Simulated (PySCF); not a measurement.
Gas-phase reaction: BH₂Cl + Cl₂ = BCl₃ + H₂

Computed with PySCF and rigid-rotor harmonic-oscillator thermochemistry at 1 bar. † marks an energy on the PBE0/def2-TZVP geometry and frequencies; other levels use their own. MP2 and CCSD(T) freeze the core. 6-31G* has spherical d functions here. All species are closed-shell singlets. B3LYP is the form with VWN-RPA correlation. BH₂Cl: computed as isolated molecules; such fragments, hydroxides, amides, oligomers or adducts are transient or little studied in the gas. MP2 isn't extrapolated to the basis-set limit; its ΔH°(298 K) is -386.1 kJ in def2-SVP and -352.5 kJ in def2-TZVPP. CCSD(T) isn't extrapolated to the basis-set limit; its ΔH°(298 K) is -361.4 kJ in def2-SVP and -328.6 kJ in def2-TZVPP. The harmonic model lacks anharmonicity and excited electronic states, which grow with temperature; levels with a mode under 35 cm⁻¹ are left out.

```json
[
 {"level": "B3LYP/def2-TZVP†", "ΔE electronic, kJ": "-298", "ΔH°(298 K), kJ": "-307", "ΔS°(298 K), J/K": "-37", "ΔG°(600 K), kJ": "-286"},
 {"level": "CCSD(T)/def2-SVP†", "ΔE electronic, kJ": "-352", "ΔH°(298 K), kJ": "-361", "ΔS°(298 K), J/K": "-37", "ΔG°(600 K), kJ": "-341"},
 {"level": "CCSD(T)/def2-TZVPP†", "ΔE electronic, kJ": "-320", "ΔH°(298 K), kJ": "-329", "ΔS°(298 K), J/K": "-37", "ΔG°(600 K), kJ": "-308"},
 {"level": "HF/6-31G*", "ΔE electronic, kJ": "-309", "ΔH°(298 K), kJ": "-319", "ΔS°(298 K), J/K": "-39", "ΔG°(600 K), kJ": "-298"},
 {"level": "MP2/def2-SVP†", "ΔE electronic, kJ": "-377", "ΔH°(298 K), kJ": "-386", "ΔS°(298 K), J/K": "-37", "ΔG°(600 K), kJ": "-366"},
 {"level": "PBE/def2-SVP", "ΔE electronic, kJ": "-345", "ΔH°(298 K), kJ": "-354", "ΔS°(298 K), J/K": "-38", "ΔG°(600 K), kJ": "-333"},
 {"level": "PBE0/def2-QZVP†", "ΔE electronic, kJ": "-310", "ΔH°(298 K), kJ": "-320", "ΔS°(298 K), J/K": "-37", "ΔG°(600 K), kJ": "-299"},
 {"level": "PBE0/def2-SVP†", "ΔE electronic, kJ": "-351", "ΔH°(298 K), kJ": "-360", "ΔS°(298 K), J/K": "-37", "ΔG°(600 K), kJ": "-340"},
 {"level": "ωB97M-V/def2-TZVP†", "ΔE electronic, kJ": "-317", "ΔH°(298 K), kJ": "-326", "ΔS°(298 K), J/K": "-37", "ΔG°(600 K), kJ": "-306"}
]
```
ΔH° is lowest at MP2/def2-SVP† and highest at B3LYP/def2-TZVP†. No reference value is set beside these.
